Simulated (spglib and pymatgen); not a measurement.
Space group P-62m (No. 189); a = b = 7.435 Å, c = 3.942 Å, α = β = 90.00°, γ = 120.00°

```
atom  site  symmetry       x       y       z
----  ----  --------  ------  ------  ------
Tb      3g       m2m  0.4108  0.4108  0.5000
In      3f       m2m  0.0000  0.2528  0.0000
Cu      2c      -6..  0.3333  0.6667  0.0000
Cu      1b      -62m  0.0000  0.0000  0.5000
```

### Question
List the strongest reflections for Cu Kα1 radiation (λ = 1.54056 Å).

### Answer
Simulated powder pattern, Cu Kα1, λ = 1.54056 Å (kinematic, ideal powder, no thermal factors, no anomalous dispersion; the 30 strongest lines at most, above 1 %, up to 2θ = 90°):

```csv
2θ (°),I/Imax (%),hkl
23.92,6.0,(1 1 -2 0)
26.49,3.8,(1 0 -1 1)
27.69,7.8,(2 0 -2 0)
33.09,100,(1 1 -2 1)
35.99,75,(2 0 -2 1)
36.90,52,(2 1 -3 0)
42.06,22,(3 0 -3 0)
43.67,12,(2 1 -3 1)
46.01,22,(0002)
51.11,14,(3 1 -4 0)
54.54,5.4,(2 2 -4 1)+(2 0 -2 2)
56.53,23,(3 1 -4 1)
57.18,3.0,(4 0 -4 0)
60.38,24,(2 1 -3 2)
62.25,3.1,(4 0 -4 1)
62.86,2.5,(3 2 -5 0)
64.09,12,(3 0 -3 2)
66.49,2.3,(4 1 -5 0)
67.68,24,(3 2 -5 1)
71.19,15,(3 1 -4 2)+(4 1 -5 1)
73.48,4.7,(5 0 -5 0)
76.31,2.5,(4 0 -4 2)
76.87,3.3,(3 3 -6 0)
76.88,8.5,(1 1 -2 3)
77.99,6.3,(5 0 -5 1)
78.55,4.9,(4 2 -6 0)
78.56,7.4,(2 0 -2 3)
81.33,2.7,(3 2 -5 2)+(3 3 -6 1)
82.98,3.8,(4 2 -6 1)
87.92,5.0,(5 1 -6 1)
```

The structure is the DFT-relaxed one (GGA, GGA+U or r2SCAN) of Materials Project entry mp-19782. By spglib and pymatgen, symprec 0.01 Å.
